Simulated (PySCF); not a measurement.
Gas-phase reaction: TiOCl2 + 2 Cl + H2 ⇌ TiCl4.H2O

Computed with PySCF and rigid-rotor harmonic-oscillator thermochemistry at 1 bar. † marks an energy on the PBE0/def2-TZVP geometry and frequencies. MP2 freezes the core. Open shells (unrestricted): Cl (multiplicity 2); the rest are closed-shell singlets. Spin-orbit splitting is ignored; it lowers the true energy and changes the entropy of Cl. B3LYP is the form with VWN-RPA correlation. Adducts (TiCl4.H2O) have no counterpoise correction, and HF, PBE, BLYP, B3LYP and PBE0 lack dispersion. TiCl4.H2O: computed as isolated molecules; such fragments, hydroxides, amides, oligomers or adducts are transient or little studied in the gas. MP2 isn't extrapolated to the basis-set limit.

```csv
level,"ΔH°(298 K), kJ"
B3LYP/def2-TZVP†,-641
MP2/def2-TZVPP†,-647
PBE/def2-TZVP†,[?]
PBE0/def2-SVP†,-695
r2SCAN/def2-TZVP†,[?]
```

Problem. What belongs in the gaps?

Solution. 
- PBE/def2-TZVP†, ΔH°(298 K), kJ: -689
- r2SCAN/def2-TZVP†, ΔH°(298 K), kJ: -707
